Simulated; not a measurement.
# Pt(100) / 3 layers Rh(100) / Pt(100): resistance against film thickness, part 2 of 2

Aim: what a thin film of another metal adds to the resistance, first Pt(100) / 3 layers Rh(100) / Pt(100).

unnamed code; plane-wave DFT, PBEsol, PAW files; ballistic transport by layer matching (Landauer), zero bias; PAW set soft_1.

So far. Step 5 (With 8 layers, k-mesh 13×13×1, film layers 8): The conductance of the junction is 1.4e15 S/m², 0.24 % under the 1.4e15 S/m² of the last finished run, within the error estimates, leads' steps apart, of 4.7 and 5 %.

## Step 6: With 10 layers, k-mesh 13×13×1, film layers 10

The stack now holds 10 film layers; the k-mesh follows the cell, and the energies span -0.27 to 0.27 eV.

System of this step: Pt(100) / 10 layers Rh(100) / Pt(100). The cell holds 18 atoms: 8 Pt and 10 Rh. Cell: a = 2.773 Å, b = 2.773 Å, c = 33.569 Å, α = 90.0°, β = 90.0°, γ = 90.0°. It derives from Pt and Rh. Regions: lead, 8 atoms (8 Pt); films, 10 atoms (10 Rh). The structure is stacked along c, and the current runs across the ab planes.

input.yaml

```yaml
crystal:
  lattice:
    - [2.7731313745, 0.0, 0.0]
    - [0.0, 2.7731313745, 0.0]
    - [0.0, 0.0, 33.5690461948]
  atoms:
    - { symbol: Pt, position: [0.0, 0.0, 0.0292069663] }
    - { symbol: Pt, position: [0.5, 0.5, 0.0876208988] }
    - { symbol: Pt, position: [0.0, 0.0, 0.1460348314] }
    - { symbol: Pt, position: [0.5, 0.5, 0.2044487639] }
    - { symbol: Rh, position: [0.0, 0.0, 0.2602901572] }
    - { symbol: Rh, position: [0.5, 0.5, 0.3135590111] }
    - { symbol: Rh, position: [0.0, 0.0, 0.3668278651] }
    - { symbol: Rh, position: [0.5, 0.5, 0.4200967191] }
    - { symbol: Rh, position: [0.0, 0.0, 0.473365573] }
    - { symbol: Rh, position: [0.5, 0.5, 0.526634427] }
    - { symbol: Rh, position: [0.0, 0.0, 0.5799032809] }
    - { symbol: Rh, position: [0.5, 0.5, 0.6331721349] }
    - { symbol: Rh, position: [0.0, 0.0, 0.6864409889] }
    - { symbol: Rh, position: [0.5, 0.5, 0.7397098428] }
    - { symbol: Pt, position: [0.0, 0.0, 0.7955512361] }
    - { symbol: Pt, position: [0.5, 0.5, 0.8539651686] }
    - { symbol: Pt, position: [0.0, 0.0, 0.9123791012] }
    - { symbol: Pt, position: [0.5, 0.5, 0.9707930337] }
kpoints:
  mp_grid: { grid: [13, 13, 1] }
hamiltonian:
  xc: pbesol
  pseudopotentials: { kind: paw, paw: { folder: soft_1 }, xc_functional: pbe }
scf:
  occupations: { method: fermi_dirac, width: 0.1 }
output:
  transmission:
    leads: [[0, 1]]
    kmesh: [26, 26]
    e_range: [-0.27, 0.27]
    de: 0.036
  write_potential: true
  write_density: true
  volumetric_format: npy
```

On the command line:

```sh
$ dft run input.yaml --threads 4 --pin off --max-ram 8192MiB --backend cpu --events-out ev --progress --plain --runs-dir out
```

The job ended after 2.8 min (4 threads of Arm Neoverse V1, shared host; peak memory 1.7 GiB; 9.8 min of CPU time).

This step gave:

| Quantity | Value |
| --- | --- |
| free energy | -162470.9573 eV |
| energy at zero smearing | -162470.4931 eV |
| Fermi energy | 22.71 eV |
| step of the lead's potential | 7.8 meV |
| estimated errors of the lead's conductance | 0, 5, 1.6 % (band edges, k-mesh, distance from neutral) |
| lead conductance per cell | 2.179 G₀ |
| conductance of the junction | 1.31e15 S/m² |
| junction conductance per cell | 1.304 G₀ |
| estimated errors of the junction's conductance | 0.6, 0.1, 5, 35.5, 1.3 % (energy step, band edges, k-mesh, leads' steps, distance from neutral) |
| area resistance that the stack adds (contact term taken off, spin by spin) | 0.3054 fΩ m² |

Per spin. Table of transmission, zone mean by energy, zero at the Fermi level:

| energy (eV) | transmission, zone mean |
| --- | --- |
| -0.270 | 1.45 |
| -0.234 | 1.48 |
| -0.198 | 1.48 |
| -0.162 | 1.48 |
| -0.126 | 1.46 |
| -0.090 | 1.48 |
| -0.054 | 1.40 |
| -0.018 | 1.35 |
| 0.018 | 1.28 |
| 0.054 | 1.21 |
| 0.090 | 1.08 |
| 0.126 | 1.05 |
| 0.162 | 1.04 |
| 0.198 | 0.969 |
| 0.234 | 0.932 |
| 0.270 | 0.875 |

The conductance of the junction is 1.3e15 S/m², 3.1 % under the 1.4e15 S/m² of the last finished run, within the error estimates, leads' steps apart, of 5 and 5 %. The estimate from the leads' steps, 36 %, is larger still.

## Step 7: The ladder

Times are for 4 threads of Arm Neoverse V1, shared host. The series side by side:

| no. | film layers | area resistance that the stack adds (contact term taken off, spin by spin) (fΩ m²) | conductance of the junction (S/m²) | time | memory (GiB) |
| --- | --- | --- | --- | --- | --- |
| 1 | 3 | 0.1955 | 1.53e15 | 3.4 min | 1.2 |
| 2 | 5 | 0.2732 | 1.37e15 | 2 min | 1.2 |
| 3 | 6 | 0.2815 | 1.36e15 | 2 min | 1.2 |
| 4 | 8 | 0.2831 | 1.36e15 | 2.4 min | 1.4 |
| 5 | 10 | 0.3054 | 1.31e15 | 2.8 min | 1.7 |

## Step 8: With 5 layers

The run is repeated with changed settings as a check of sensitivity.

This step: plane-wave DFT, PBEsol, PAW files; ballistic transport by layer matching (Landauer), zero bias; changed: kpoints.mp_grid.shift = [0.5, 0.5, 0.0], kpoints.mp_grid.grid = [9, 9, 1]; PAW set soft_1.

System of this step: Pt(100) / 5 layers Rh(100) / Pt(100). The cell holds 14 atoms: 9 Pt and 5 Rh. Cell: a = 2.773 Å, b = 2.773 Å, c = 26.589 Å, α = 90.0°, β = 90.0°, γ = 90.0°. It derives from Pt and Rh. Regions: lead, 9 atoms (9 Pt); films, 5 atoms (5 Rh). The structure is stacked along c, and the current runs across the ab planes.

input.yaml, the sections that differ from step 6:

```yaml
crystal:
  lattice:
    - [2.7731313745, 0.0, 0.0]
    - [0.0, 2.7731313745, 0.0]
    - [0.0, 0.0, 26.5890230974]
  atoms:
    - { symbol: Pt, position: [0.0, 0.0, 0.0368742393] }
    - { symbol: Pt, position: [0.5, 0.5, 0.1106227178] }
    - { symbol: Pt, position: [0.0, 0.0, 0.1843711964] }
    - { symbol: Pt, position: [0.5, 0.5, 0.258119675] }
    - { symbol: Rh, position: [0.0, 0.0, 0.3286202836] }
    - { symbol: Rh, position: [0.5, 0.5, 0.3958730221] }
    - { symbol: Rh, position: [0.0, 0.0, 0.4631257607] }
    - { symbol: Rh, position: [0.5, 0.5, 0.5303784993] }
    - { symbol: Rh, position: [0.0, 0.0, 0.5976312379] }
    - { symbol: Pt, position: [0.5, 0.5, 0.6681318465] }
    - { symbol: Pt, position: [0.0, 0.0, 0.741880325] }
    - { symbol: Pt, position: [0.5, 0.5, 0.8156288036] }
    - { symbol: Pt, position: [0.0, 0.0, 0.8893772822] }
    - { symbol: Pt, position: [0.5, 0.5, 0.9631257607] }
kpoints:
  mp_grid: { grid: [9, 9, 1], shift: [0.5, 0.5, 0.0] }
# hamiltonian, scf, output: as in step 6
```

Elapsed: 1.9 min, on 4 threads; peak memory 0.99 GiB.

Residual by cycle:

cycle, log10 residual and a bar from the least value:
```
        1        3.1 ##############################
        2        2.5 #############################
        3        0.3 ######################
        4        0.6 #######################
        5       -0.9 ###################
        6       -2.9 #############
        7       -4.1 ##########
        8       -4.4 #########
        9       -5.1 #######
       10       -6.4 ####
       11       -7.7
```

The run finished with changed settings (kpoints.mp_grid.shift = [0.5, 0.5, 0.0] and kpoints.mp_grid.grid = [9, 9, 1]); it serves as a test.

The two runs compared:

| quantity | this run | sound run | difference |
| --- | --- | --- | --- |
| free energy (eV) | -143162.61 | -143162.64 | 0.0316 |
| energy at zero smearing (eV) | -143162.26 | -143162.28 | 0.0225 |
| Fermi energy (eV) | 22.908 | 22.909 | -0.00138 |
| step of the lead's potential (meV) | 6.3 | 8 | -1.70 |
| ballistic conductance of the lead (S/m²) | 2.204e15 | 2.188e15 | 1.7e13 |
| lead conductance per cell (G₀) | 2.1880 | 2.1715 | 0.0166 |
| conductance of the junction (S/m²) | 1.396e15 | 1.369e15 | 2.7e13 |
| junction conductance per cell (G₀) | 1.3855 | 1.3591 | 0.0264 |
| area resistance that the stack adds (contact term taken off, spin by spin) (fΩ m²) | 0.26279 | 0.27320 | -0.0104 |

The two runs differ clearly in the step of the lead's potential: 6.3 meV against 8 meV.

## Step 9: Summary of results

```json
{"area resistance, 3 layers": "0.196 fΩ m²", "area resistance, 5 layers": "0.273 fΩ m²", "area resistance, 6 layers": "0.281 fΩ m²", "area resistance, 8 layers": "0.283 fΩ m²", "area resistance, 10 layers": "0.305 fΩ m²"}
```

The stack adds 0.20 fΩ m² with 3 layers and 0.31 fΩ m² with 10. From 5 layers on no step exceeds the two runs' error estimates together, as expected where only the two interfaces scatter; half the mean, 0.14 fΩ m², is a rough coherent figure for one interface. Atoms sit on ideal sites and aren't relaxed. Spin-orbit coupling is left out, which matters for Pt. The program's estimate of the error from the leads' steps alone runs to 36 %, although the steps are small; only longer leads would test it. Rh(100) is stretched by 3.1 % in plane to fit Pt(100), at its own atomic volume.

[Logs are printed without paths, hosts, clocks, repeated set-up lines and the standing remarks that a program may print on its own settings, such as how far it seeks lower states.]

[Hosts, paths, dates, database ids (printed as entryN), source tags and the programs' standing remarks are cut or masked in the printed files.]
